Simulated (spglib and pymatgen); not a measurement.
**V6CoIr in Pm-3**

Space group Pm-3 (No. 200); a = 4.699 Å, b = 4.699 Å, c = 4.699 Å, α = 90.00°, β = 90.00°, γ = 90.00°

```tsv
atom	site	symmetry	x	y	z
V	6f	mm2..	0.0000	0.5000	0.2543
Co	1b	m-3.	0.5000	0.5000	0.5000
Ir	1a	m-3.	0.0000	0.0000	0.0000
```

Question: Generate every atomic position in the conventional cell.

Answer: 8 atoms, in fractional coordinates:

| atom | x | y | z |
|---|---|---|---|
| V | 0.0000 | 0.5000 | 0.2543 |
| V | 0.0000 | 0.5000 | 0.7457 |
| V | 0.2543 | 0.0000 | 0.5000 |
| V | 0.5000 | 0.2543 | 0.0000 |
| V | 0.5000 | 0.7457 | 0.0000 |
| V | 0.7457 | 0.0000 | 0.5000 |
| Co | 0.5000 | 0.5000 | 0.5000 |
| Ir | 0.0000 | 0.0000 | 0.0000 |

The structure is the DFT-relaxed one (GGA, GGA+U or r2SCAN) of Materials Project entry mp-1216460. (spglib and pymatgen; tolerance 0.01 Å.)
